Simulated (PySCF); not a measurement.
Isopropanol, SMILES CC(C)O at its PBE0/def2-SVP optimised geometry (Å):

```
12

C     -1.3978     0.2077     0.0000
C      0.1238     0.2077     0.0000
C      0.7032    -1.1925     0.0014
O      0.6348     0.8585    -1.1432
H     -1.8017    -0.3012     0.8889
H     -1.7776    -0.3030    -0.8989
H     -1.7941     1.2368     0.0000
H      0.4719     0.7256     0.9196
H      0.3663    -1.7423    -0.8914
H      1.8017    -1.1485    -0.0214
H      0.3918    -1.7504     0.8967
H      0.2738     1.7504    -1.1644
```

Method: PBE0/def2-TZVP (PySCF). Cells within 0.4 Å of a nucleus heavier than hydrogen are left out (blank, or x).

Map of the electrostatic potential (hartree/e), clipped to [-0.08, 0.12] on the plane z = 0.0 Å:

```
|22222222222222222222222111111|
|22222222222333332222222111111|
|22222222233333333222221111111|
|22222222333333333322221111111|
|22222233333334443322211111111|
|22222333333344443322111111111|
|22222344444444544321111111111|
|22223468875445554321100111111|
|22223599997555554310000001111|
|22223699999667876310000000111|
|22223699999999999620000000111|
|22222599999999999951000000111|
|111225999x9999xx9982000001111|
|11122599xxx999xx9993100011111|
|11122599xxx999xx9994211111111|
|11112499999999999996443211111|
|11112359999999999999997422111|
|1111223468767999xx99999632111|
|1111122233335999xx99999732111|
|1111111222224999xx99999632211|
|11111111112236999999997422111|
|11111111111123799997543222111|
|11111111111112356653222211111|
|11111111111111222222111111111|
|11111111111111111111111111111|
|11111111111111111111111111111|
|11111111111111111111111111111|
|11111111111111111111111111111|
|11111111111111111111111111111|
```
Scale: ten equal steps from -0.028 (start of '0') to 0.120 (end of '9'), in the order '0123456789'; x runs from -4.00 to 4.00, y from -4.00 (bottom) to 4.00 (top).
